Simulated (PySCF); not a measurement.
Gas-phase reaction: KH ⇌ K + H

Energies from PySCF, thermal terms from the rigid-rotor harmonic-oscillator model, ideal gas at 1 bar. The comparison is the NASA 1993 polynomial table, which mixes measured and estimated data. † marks an energy on the PBE0/def2-TZVP geometry and frequencies; other levels use their own. Open shells (unrestricted): K (multiplicity 2), H (multiplicity 2); the rest are closed-shell singlets. The table's entry may be an old estimate for KH (not checked at source).

```
level              ΔH°(298 K), kJ
-----------------  --------------
table                       184.0
HF/def2-TZVP†                   ?
M06-2X/def2-TZVP†               ?
PBE0/def2-QZVP†             161.9
PBE0/def2-TZVP              157.4
r2SCAN/def2-TZVP†               ?
```

Fill in the missing entries.


- HF/def2-TZVP†, ΔH°(298 K), kJ: 75.7
- M06-2X/def2-TZVP†, ΔH°(298 K), kJ: 168.8
- r2SCAN/def2-TZVP†, ΔH°(298 K), kJ: 168.3
